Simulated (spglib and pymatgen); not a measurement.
## Ca$_{2}$FeH$_{6}$ structure problem

A powder of Ca$_{2}$FeH$_{6}$ is cubic.

Simulated powder pattern, Mo Kα, λ = 0.71073 Å (kinematic, ideal powder, no thermal factors, no anomalous dispersion; the 18 strongest lines at most, above 1 %, up to 2θ = 45°):

| 2θ (°) | I/Imax (%) |
|---|---|
| 10.10 | 44 |
| 11.67 | 3.1 |
| 16.53 | 100 |
| 19.41 | 22 |
| 20.28 | 2.0 |
| 23.46 | 20 |
| 25.60 | 9.2 |
| 26.28 | 1.2 |
| 28.83 | 36 |
| 30.63 | 7.1 |
| 33.42 | 12 |
| 35.00 | 6.6 |
| 37.50 | 14 |
| 38.93 | 2.1 |
| 41.23 | 3.5 |
| 42.56 | 3.1 |
| 44.71 | 15 |

**Question.** Index the lines and give the lattice centring and cell parameters.

**Answer.** With 1/d² = (h² + k² + l²)/a², the values of sin²θ stand in the ratios 3 : 4 : 8 : 11 : 12 : 16 : 19 : 20 : 24 : 27 : 32 : 35 : 40 : 43 : 48 : 51 : 56. Centring F, a = b = c = 6.992 Å, α = β = γ = 90.00°. Lines: 10.10° (111), 11.67° (200), 16.53° (220), 19.41° (311), 20.28° (222), 23.46° (400), 25.60° (331), 26.28° (420), 28.83° (422), 30.63° (511)+(333), 33.42° (440), 35.00° (531), 37.50° (620), 38.93° (533), 41.23° (444), 42.56° (551)+(711), 44.71° (642). The structure behind the pattern has space group Fm-3m (No. 225); the lines alone need not fix it.

Structure: Materials Project mp-1205964, relaxed with DFT. Analysis: spglib and pymatgen, 0.01 Å.
